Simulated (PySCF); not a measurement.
Gas-phase reaction: 6 PO + PH3 ⇌ 3 HPO2 + 2 P2

Method: PySCF energies (xtb for GFN2) plus ideal-gas RRHO corrections (1 bar). † marks an energy on the PBE0/def2-TZVP geometry and frequencies; other levels use their own. CCSD(T) freezes the core. Open shells (unrestricted): PO (multiplicity 2, electronic degeneracy 4); the rest are closed-shell singlets. GFN2 has no spin-polarisation term. Spin-orbit splitting is ignored; it lowers the true energy and changes the entropy of PO. B3LYP is the form with VWN-RPA correlation. HPO2: computed as isolated molecules; such fragments, hydroxides, amides, oligomers or adducts are transient or little studied in the gas. CCSD(T) isn't extrapolated to the basis-set limit; its ΔH°(298 K) is -858.3 kJ in def2-SVP and -894.4 kJ in def2-TZVPP. The harmonic model lacks anharmonicity and excited electronic states, which grow with temperature; levels with a mode under 35 cm⁻¹ are left out. Internal rotation in HPO2 is treated as a harmonic vibration of one conformer, which makes the entropy rough.

ΔH° and ΔS° at 298 K: B3LYP/def2-TZVP† -827 kJ, -333 J/K; BLYP/def2-TZVP† -790 kJ, -333 J/K; CCSD(T)/def2-TZVPP† -894 kJ, -333 J/K; GFN2-xTB -765 kJ, -329 J/K.

### Question
With the heat capacities included, give log10 K (1 bar) at 500, 600, 800, 1200, 1600 K from B3LYP/def2-TZVP†, BLYP/def2-TZVP†, CCSD(T)/def2-TZVPP†, GFN2-xTB.

### Answer
```json
[
 {"T (K)": "500", "B3LYP/def2-TZVP†": "69.0", "BLYP/def2-TZVP†": "65.2", "CCSD(T)/def2-TZVPP†": "76.1", "GFN2-xTB": "62.8"},
 {"T (K)": "600", "B3LYP/def2-TZVP†": "54.6", "BLYP/def2-TZVP†": "51.5", "CCSD(T)/def2-TZVPP†": "60.5", "GFN2-xTB": "49.5"},
 {"T (K)": "800", "B3LYP/def2-TZVP†": "36.7", "BLYP/def2-TZVP†": "34.3", "CCSD(T)/def2-TZVPP†": "41.1", "GFN2-xTB": "33.0"},
 {"T (K)": "1200", "B3LYP/def2-TZVP†": "18.9", "BLYP/def2-TZVP†": "17.3", "CCSD(T)/def2-TZVPP†": "21.8", "GFN2-xTB": "16.5"},
 {"T (K)": "1600", "B3LYP/def2-TZVP†": "10.0", "BLYP/def2-TZVP†": "8.8", "CCSD(T)/def2-TZVPP†": "12.2", "GFN2-xTB": "8.3"}
]
```
